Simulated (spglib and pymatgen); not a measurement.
Space group P6₃/mmc (No. 194); a = b = 5.997 Å, c = 18.004 Å, α = β = 90.00°, γ = 120.00°

| atom | site | symmetry | x | y | z |
|---|---|---|---|---|---|
| Ba | 4f | 3m. | 0.3333 | 0.6667 | 0.0152 |
| Ba | 2c | -6m2 | 0.3333 | 0.6667 | 0.2500 |
| Ba | 4e | 3m. | 0.0000 | 0.0000 | 0.1370 |
| Ru | 4f | 3m. | 0.6667 | 0.3333 | 0.1731 |
| O | 2a | -3m. | 0.0000 | 0.0000 | 0.0000 |
| O | 12k | .m. | 0.5122 | 0.0244 | 0.1170 |
| O | 6h | mm2 | 0.3746 | 0.1873 | 0.2500 |

Primitive lattice vectors (Å):
```
 5.9965   0.0000   0.0000
-2.9983   5.1931   0.0000
 0.0000   0.0000  18.0040
```

**Question.** Give the reciprocal lattice vectors (with 2π) and the volume of the Brillouin zone.

**Answer.** rows in 1/Å:
```
1.0478  0.6049  0.0000
0.0000  1.2099  0.0000
0.0000  0.0000  0.3490
```

Zone volume 0.4424 Å⁻³.

**Question.** How many irreducible k-points remain of a Γ-centred 6×6×2 mesh, with time reversal?

**Answer.** 14 of 72.

Structure: Materials Project mp-28908, relaxed with DFT. (spglib and pymatgen; tolerance 0.01 Å.)
